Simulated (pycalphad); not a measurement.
Phase fractions of Mg-2.726Cu-37.43Cr (wt.%)

Computed with pycalphad from the COST 507 light-alloy database (1999), at 1 atm. No gas phase is included, though pure Mg would boil below 1377 °C. The data set is of 1999 and partly superseded. The system is extrapolated from its subsystems; higher-order compounds may be missing. Amounts are mole fractions of atoms. Diffusion is slow at the low end, where real alloys seldom reach equilibrium.

| T (°C) | liquid | bcc | hcp | CUMG2 |
|---|---|---|---|---|
| 1377 | 0.778 | 0.222 | - | - |
| 1327 | 0.778 | 0.222 | - | - |
| 1277 | 0.778 | 0.222 | - | - |
| 1227 | 0.777 | 0.223 | - | - |
| 1177 | 0.777 | 0.223 | - | - |
| 1127 | 0.777 | 0.223 | - | - |
| 1077 | 0.777 | 0.223 | - | - |
| 1027 | 0.777 | 0.223 | - | - |
| 977 | 0.777 | 0.223 | - | - |
| 927 | 0.777 | 0.223 | - | - |
| 877 | 0.777 | 0.223 | - | - |
| 827 | 0.777 | 0.223 | - | - |
| 777 | 0.777 | 0.223 | - | - |
| 727 | 0.777 | 0.223 | - | - |
| 677 | 0.777 | 0.223 | - | - |
| 627 | 0.490 | 0.223 | 0.287 | - |
| 577 | 0.162 | 0.223 | 0.615 | - |
| 527 | 0.102 | 0.223 | 0.675 | - |
| 477 | - | 0.223 | 0.738 | 0.039 |
| 427 | - | 0.223 | 0.737 | 0.039 |
| 377 | - | 0.223 | 0.737 | 0.040 |
| 327 | - | 0.223 | 0.737 | 0.040 |
| 277 | - | 0.223 | 0.737 | 0.040 |
| 227 | - | 0.223 | 0.737 | 0.040 |
| 177 | - | 0.223 | 0.737 | 0.040 |
| 127 | - | 0.223 | 0.737 | 0.040 |
| 77 | - | 0.223 | 0.737 | 0.040 |

Database names, with the compositions (at.%) that they take in these runs: CUMG2: Mg 67 Cu 33.
